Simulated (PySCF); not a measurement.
Gas-phase reaction: 3 B(OH)₃ ⇌ B₃O₃H₃ + O₃ + 3 H₂O

Method: PySCF energies (xtb for GFN2) plus ideal-gas RRHO corrections (1 bar). 6-31G* has spherical d functions here. All species are closed-shell singlets. B3LYP is the form with VWN-RPA correlation. The harmonic model lacks anharmonicity and excited electronic states, which grow with temperature; levels with a mode under 35 cm⁻¹ are left out. Strong static correlation: O₃. Internal rotation in B(OH)₃ is treated as a harmonic vibration of one conformer, which makes the entropy rough.

ΔH° and ΔS° at 298 K: B3LYP/6-31G* 1209 kJ, 280 J/K; GFN2-xTB 1081 kJ, 276 J/K; HF/6-31G* 1411 kJ, 282 J/K.

Q: With the heat capacities included, give log10 K (1 bar) at 500, 1200, 1600, 1800, 2500 K from B3LYP/6-31G*, GFN2-xTB, HF/6-31G*.

A: 
```tsv
T (K)	B3LYP/6-31G*	GFN2-xTB	HF/6-31G*
500	-111.7	-98.6	-132.6
1200	-38.5	-33.2	-47.1
1600	-25.6	-21.7	-32.1
1800	-21.3	-17.9	-27.1
2500	-11.9	-9.5	-16.0
```
